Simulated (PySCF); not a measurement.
C₃H₃BO₃, SMILES C=C1OB(O)C1=O. Atoms are numbered in the order given.

```xyz
10

C     -0.7144    -2.2612     0.0000
C     -0.3827    -0.9626     0.0000
O     -1.2519     0.1560     0.0000
B     -0.2067     1.0939     0.0000
O     -0.3770     2.4276     0.0000
C      0.8861    -0.1334     0.0000
O      2.0657    -0.4131     0.0000
H      0.0980    -3.0015     0.0000
H     -1.7603    -2.6002     0.0000
H      0.4678     2.9117     0.0000
```

Geometry optimised at PBE-D3(BJ)/def2-SVP. This is a generated structure with no PubChem entry under its InChIKey; it may be hypothetical. Other conformers were not sampled.

The numbers are results of PBE-D3(BJ)/def2-SVP in PySCF, not measurements.

Frequencies are harmonic and unscaled.

Computed harmonic wavenumbers and intensities:
| mode | ν (cm⁻¹) | IR (km/mol) | moving atoms (share of kinetic energy) |
|---|---|---|---|
| 1 | 105 | 4.7 | O 60 %, C 25 %, H 13 % |
| 2 | 236 | 5.4 | O 64 %, C 20 %, H 14 % |
| 3 | 248 | 3.0 | O 46 %, C 28 %, H 24 % |
| 4 | 278 | 20.8 | C 45 %, O 36 %, B 10 %, H 9 % |
| 5 | 408 | 16.7 | B 43 %, C 41 %, H 10 % |
| 6 | 518 | 91.4 | H 89 %, O 8 % |
| 7 | 552 | 4.0 | O 35 %, C 24 %, B 21 %, H 20 % |
| 8 | 577 | 0.1 | O 44 %, C 38 %, B 9 % |
| 9 | 697 | 11.9 | O 56 %, C 25 %, H 11 %, B 8 % |
| 10 | 705 | 0.0 | H 85 %, C 10 % |
| 11 | 760 | 0.6 | C 58 %, B 26 %, O 8 % |
| 12 | 837 | 45.1 | H 68 %, C 31 % |
| 13 | 872 | 9.6 | C 59 %, O 34 % |
| 14 | 880 | 10.6 | H 42 %, O 31 %, C 25 % |
| 15 | 933 | 376.4 | H 56 %, O 27 %, C 16 % |
| 16 | 1106 | 143.7 | C 53 %, H 20 %, B 15 %, O 12 % |
| 17 | 1210 | 122.7 | B 37 %, O 30 %, C 20 %, H 13 % |
| 18 | 1329 | 3.3 | H 85 %, C 13 % |
| 19 | 1496 | 387.8 | B 67 %, O 20 %, C 9 % |
| 20 | 1693 | 25.1 | C 87 % |
| 21 | 1824 | 150.3 | C 64 %, O 35 % |
| 22 | 3097 | 0.6 | H 95 % |
| 23 | 3207 | 0.1 | H 89 %, C 11 % |
| 24 | 3763 | 158.7 | H 94 % |
